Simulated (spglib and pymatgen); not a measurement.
# Na3Ni2SbO6: one structure

```cif
data_Na6Ni4O12Sb2
_chemical_formula_sum 'Na6 Ni4 Sb2 O12'
_space_group_name_H-M_alt 'C2/m'
_space_group_IT_number 12
_space_group_name_Hall '-C 2y'
_cell_length_a 5.36624
_cell_length_b 9.29053
_cell_length_c 5.68394
_cell_angle_alpha 90.000
_cell_angle_beta 108.283
_cell_angle_gamma 90.000
loop_
_atom_site_label
_atom_site_type_symbol
_atom_site_symmetry_multiplicity
_atom_site_Wyckoff_symbol
_atom_site_fract_x
_atom_site_fract_y
_atom_site_fract_z
_atom_site_occupancy
Na1 Na 2 c 0.50000 0.50000 0.50000 1
Na2 Na 4 h 0.50000 0.17475 0.50000 1
Ni1 Ni 4 g 0.00000 0.16620 0.00000 1
Sb1 Sb 2 b 0.00000 0.50000 0.00000 1
O1 O 4 i 0.25020 0.00000 0.20430 1
O2 O 8 j 0.22715 0.34075 0.20440 1
```

Question: Treat the ions as point charges Na +1, Ni +2, Sb +5, O -2: what are the Madelung potentials and the lattice sum per formula unit?

Answer: Ewald energy -332.68 eV per Na3Ni2SbO6 (-32099 kJ/mol). Potentials: Na (2c) -13.61 V, Na (4h) -13.69 V, Ni (4g) -23.49 V, Sb (2b) -47.96 V, O (4i) 24.19 V, O (8j) 24.23 V (zero of potential: the cell average). This is the point-charge term alone, without repulsion, polarisation or covalency.

The structure is the DFT-relaxed one (GGA, GGA+U or r2SCAN) of Materials Project entry mp-971678. By spglib and pymatgen, symprec 0.01 Å.
